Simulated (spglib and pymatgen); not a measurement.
Space group P4/mbm (No. 127); a = b = 13.8510 Å, c = 4.1752 Å, α = β = γ = 90.00°

```json
[
 {"atom": "Nd", "site": "2a", "symmetry": "4/m..", "x": "0.0000", "y": "0.0000", "z": "0.0000"},
 {"atom": "Nd", "site": "4h", "symmetry": "m.2m", "x": "0.3685", "y": "0.1315", "z": "0.5000"},
 {"atom": "Nd", "site": "8i", "symmetry": "m..", "x": "0.0477", "y": "0.2615", "z": "0.0000"},
 {"atom": "Al", "site": "2d", "symmetry": "m.mm", "x": "0.0000", "y": "0.5000", "z": "0.0000"},
 {"atom": "Al", "site": "4h", "symmetry": "m.2m", "x": "0.2144", "y": "0.2856", "z": "0.5000"},
 {"atom": "Al", "site": "8j", "symmetry": "m..", "x": "0.1389", "y": "0.0981", "z": "0.5000"},
 {"atom": "Co", "site": "4h", "symmetry": "m.2m", "x": "0.0734", "y": "0.4266", "z": "0.5000"},
 {"atom": "Co", "site": "8i", "symmetry": "m..", "x": "0.2115", "y": "0.1647", "z": "0.0000"}
]
```

Primitive lattice vectors (Å):
```
13.8510   0.0000   0.0000
 0.0000  13.8510   0.0000
 0.0000   0.0000   4.1752
```

**Question.** Give the reciprocal lattice vectors (with 2π) and the volume of the Brillouin zone.

**Answer.** rows in 1/Å:
```
0.4536  0.0000  0.0000
0.0000  0.4536  0.0000
0.0000  0.0000  1.5049
```

Zone volume 0.3097 Å⁻³.

**Question.** Reduce the Γ-centred 4×4×12 Monkhorst–Pack mesh by symmetry and time reversal: how many points are left?

**Answer.** 42 of 192.

The structure is the DFT-relaxed one (GGA, GGA+U or r2SCAN) of Materials Project entry mp-4983. (spglib and pymatgen; tolerance 0.01 Å.)
